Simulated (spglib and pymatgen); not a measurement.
CaAlPt: a form to analyse

Space group Pnma (No. 62); a = 7.1333 Å, b = 4.3142 Å, c = 7.7718 Å, α = β = γ = 90.00°

```
atom  site  symmetry       x       y       z
----  ----  --------  ------  ------  ------
Ca      4c       .m.  0.0228  0.2500  0.3242
Al      4c       .m.  0.1421  0.2500  0.9368
Pt      4c       .m.  0.2125  0.7500  0.1192
```

Q: Which lines does a powder of this crystal give with Mo Kα radiation (λ = 0.71073 Å)?

A: Simulated powder pattern, Mo Kα, λ = 0.71073 Å (kinematic, ideal powder, no thermal factors, no anomalous dispersion; the 30 strongest lines at most, above 1 %, up to 2θ = 45°):

| 2θ (°) | I/Imax (%) | hkl |
|---|---|---|
| 10.81 | 48 | (011) |
| 11.44 | 37 | (200) |
| 11.96 | 100 | (102) |
| 12.24 | 99 | (111) |
| 12.59 | 11 | (201) |
| 15.26 | 32 | (112) |
| 15.76 | 88 | (211) |
| 17.98 | 22 | (301) |
| 18.41 | 41 | (013) |
| 18.96 | 39 | (020) |
| 19.29 | 37 | (113) |
| 20.18 | 27 | (302) |
| 20.35 | 23 | (311) |
| 21.08 | 18 | (004) |
| 21.73 | 28 | (213) |
| 22.20 | 15 | (220) |
| 22.33 | 19 | (312) |
| 22.48 | 41 | (122) |
| 24.04 | 15 | (204) |
| 24.90 | 15 | (410) |
| 26.25 | 15 | (321) |
| 27.83 | 22 | (322) |
| 28.50 | 15 | (024) |
| 28.73 | 15 | (115) |
| 30.80 | 15 | (224) |
| 31.37 | 12 | (231) |
| 32.26 | 19 | (512) |
| 32.38 | 9.8 | (106) |
| 32.85 | 12 | (414) |
| 37.79 | 12 | (126) |

Structure: Materials Project mp-1102631, relaxed with DFT. By spglib and pymatgen, symprec 0.01 Å.
